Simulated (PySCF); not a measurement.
Gas-phase reaction: CO + CH4 → CH3CHO (ethanal)

Method: PySCF energies plus ideal-gas RRHO corrections (1 bar). 'Table' is the NASA 1993 thermochemical table (part measured, part estimated). † marks an energy on the PBE0/def2-TZVP geometry and frequencies; other levels use their own. MP2 and CCSD(T) freeze the core. 6-31G* has spherical d functions here. All species are closed-shell singlets. B3LYP is the form with VWN-RPA correlation. MP2 isn't extrapolated to the basis-set limit; its ΔH°(298 K) is 26.1 kJ in def2-SVP and 20.5 kJ in def2-TZVPP. CCSD(T) isn't extrapolated to the basis-set limit; its ΔH°(298 K) is 31.3 kJ in def2-SVP and 27.2 kJ in def2-TZVPP. The harmonic model lacks anharmonicity and excited electronic states, which grow with temperature; levels with a mode under 35 cm⁻¹ are left out. Internal rotation in CH3CHO (ethanal) is treated as a harmonic vibration of one conformer, which makes the entropy rough.

```json
[
 {"level": "table", "ΔH°(298 K), kJ": "18.9", "minus table": "-", "ΔG°(1600 K), kJ": "210.9"},
 {"level": "B3LYP/def2-TZVP†", "ΔH°(298 K), kJ": "13.2", "minus table": "-5.7", "ΔG°(1600 K), kJ": "204.3"},
 {"level": "BLYP/def2-TZVP†", "ΔH°(298 K), kJ": "18.4", "minus table": "-0.5", "ΔG°(1600 K), kJ": "209.6"},
 {"level": "CCSD(T)/def2-SVP†", "ΔH°(298 K), kJ": "31.3", "minus table": "12.4", "ΔG°(1600 K), kJ": "222.4"},
 {"level": "HF/6-31G*", "ΔH°(298 K), kJ": "55.7", "minus table": "36.8", "ΔG°(1600 K), kJ": "249.4"},
 {"level": "HF/def2-TZVP†", "ΔH°(298 K), kJ": "59.0", "minus table": "40.1", "ΔG°(1600 K), kJ": "250.2"},
 {"level": "M06-2X/def2-TZVP†", "ΔH°(298 K), kJ": "14.8", "minus table": "-4.1", "ΔG°(1600 K), kJ": "206.0"},
 {"level": "MP2/def2-TZVPP†", "ΔH°(298 K), kJ": "20.5", "minus table": "1.6", "ΔG°(1600 K), kJ": "211.7"},
 {"level": "LDA/def2-TZVP†", "ΔH°(298 K), kJ": "-64.2", "minus table": "-83.1", "ΔG°(1600 K), kJ": "126.9"},
 {"level": "ωB97M-V/def2-TZVP†", "ΔH°(298 K), kJ": "17.9", "minus table": "-1.0", "ΔG°(1600 K), kJ": "209.0"},
 {"level": "ωB97X-V/def2-TZVP†", "ΔH°(298 K), kJ": "7.0", "minus table": "-11.9", "ΔG°(1600 K), kJ": "198.2"}
]
```
